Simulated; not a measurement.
An input for the program (ZnSe (Stilleite)):

```yaml
crystal:
  lattice:
    - [0.0, 2.8338, 2.8338]
    - [2.8338, 0.0, 2.8338]
    - [2.8338, 2.8338, 0.0]
  atoms:
    - { symbol: Zn, position: [0.0, 0.0, 0.0] }
    - { symbol: Se, position: [0.25, 0.25, 0.25] }
kpoints:
  mp_grid: { grid: [8, 8, 8] }
hamiltonian:
  xc: pbe
  pseudopotentials: { kind: paw, source: dft }
scf:
  occupations: { method: fixed }
gw:
  n_empty_bands: 189
  ecut_chi: 150
  qp_bands: [v2, c2]
  qp_kpoints: band_edges
  screening: { model: contour_deformation }
```

```sh
dft run input.yaml --threads 3 --pin off --max-ram 92160MiB --backend cuda --events-out ev --progress --plain --runs-dir out --devices 1 --max-vram 13GiB
```

Estimate wall time and host memory on 1 × NVIDIA H100 80GB HBM3 (shared by 6 runs) with 3 threads of AMD EPYC 7R13 (Zen 3), shared host.

It took 45 s; on shared hardware allow 22 s to 89 s. Peak host memory was 1.5 GiB. The sizes that set the cost: 1807 plane waves a state, 29 irreducible k points, 207 bands summed, 181 plane waves in the screening and 8 SCF cycles.

The screening grows as filled bands × empty bands × pairs of k points, times the square of the screening basis for the matrix.

[Paths, hosts, dates, memory and timing lines, banners, echoed tables and standing remarks are left out of the program output.]

[Logs are printed without paths, hosts, clocks, repeated set-up lines and the standing remarks that a program may print on its own settings, such as how far it seeks lower states.]

[Runs of the session that timed out or met a known fault of the program may be left out.]

[Cells called generated may have been cut or substituted from an entry of the Crystallography Open Database or the Materials Project.]

[Hosts, paths, dates, database ids (printed as entryN), source tags and the programs' standing remarks are cut or masked in the printed files.]
